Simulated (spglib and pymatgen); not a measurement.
Total pair distribution g(r) of the ideal crystal, all pairs weighted alike, broadened by a Gaussian of σ = 0.08 Å:

```
r (Å) | g(r)
      2.3 |  0.00
      2.4 |  0.01
      2.5 | # 0.12
      2.6 | ### 0.45
      2.7 | ### 0.53
      2.8 | ############ 2.11
      2.9 | ############################## 5.30
      3.0 | ###################### 3.89
      3.1 | ###### 1.15
      3.2 | ## 0.34
      3.3 | ######### 1.57
      3.4 | ############# 2.26
      3.5 | ##### 0.80
      3.6 | ##### 0.89
      3.7 | ######## 1.46
      3.8 | ### 0.59
      3.9 | ### 0.46
      4.0 | ##### 0.85
      4.1 | ## 0.44
      4.2 | ### 0.54
      4.3 | #### 0.70
      4.4 | ## 0.28
      4.5 | ## 0.31
      4.6 | ## 0.38
      4.7 | ###### 1.01
      4.8 | ######### 1.66
      4.9 | #### 0.72
      5.0 | # 0.11
      5.1 | ## 0.31
      5.2 | #### 0.77
      5.3 | #### 0.71
      5.4 | ####### 1.16
      5.5 | ######### 1.60
      5.6 | ############## 2.52
      5.7 | ################ 2.79
      5.8 | ####### 1.17
      5.9 | ##### 0.90
      6.0 | ########## 1.76
```

Q: Which structure gives this pair distribution?
(A) TbMgSn, I4/mmm (No. 139), a = b = 4.3970 Å, c = 15.9032 Å, α = β = γ = 90.00°
(B) Tb2MgCu2, P4/mbm (No. 127), a = b = 7.6151 Å, c = 3.6950 Å, α = β = γ = 90.00°
(C) TbMgAu, P-62m (No. 189), a = b = 7.5893 Å, c = 4.0824 Å, α = β = 90.00°, γ = 120.00°
(D) TbMgNi, Cmcm (No. 63), a = 3.6242 Å, b = 17.7291 Å, c = 3.9468 Å, α = β = γ = 90.00°

A: B, Tb2MgCu2, P4/mbm (No. 127), a = b = 7.6151 Å, c = 3.6950 Å, α = β = γ = 90.00°

Other candidates: TbMgAu, DFT-relaxed, Materials Project mp-1205820; TbMgNi, DFT-relaxed, Materials Project mp-1077298; TbMgSn, DFT-relaxed, Materials Project mp-1071468.

The structure is the DFT-relaxed one (GGA, GGA+U or r2SCAN) of Materials Project entry mp-1205707. By spglib and pymatgen, symprec 0.01 Å.
